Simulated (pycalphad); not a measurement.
Source of the numbers: pycalphad with the COST 507 light-alloy database (1999); pressure 1 atm. The data set is of 1999 and partly superseded. Diffusion is slow at the low end, where real alloys seldom reach equilibrium.

Molar enthalpy of Mn-6.01Ti (at.%) in equilibrium (SER reference):

```tsv
T (°C)	H (kJ/mol)	phases
1877	90.54	liquid
1777	85.75	liquid
1677	80.96	liquid
1577	76.17	liquid
1477	71.39	liquid
1377	66.61	liquid
1277	61.85	liquid
1227	59.48	liquid
1177	45.02	bcc
1127	38.74	β-Mn
1077	36.71	β-Mn
977	32.74	β-Mn
877	27.34	α-Mn + β-Mn
777	23.03	α-Mn
677	19.26	α-Mn
577	15.64	α-Mn
477	12.16	α-Mn
377	8.84	α-Mn
277	5.67	α-Mn
```

Cooling from 1227 °C to 1177 °C, across the freezing range, releases 14.5 kJ/mol, or 265 J/g. The slope is 47 J/(mol K) in the liquid and 126 J/(mol K) just below the solidus, where it includes any heat of precipitation. Liquidus 1224 °C, solidus 1217 °C. Changes were sought between steps of 50 K, so a narrower field can be missed.
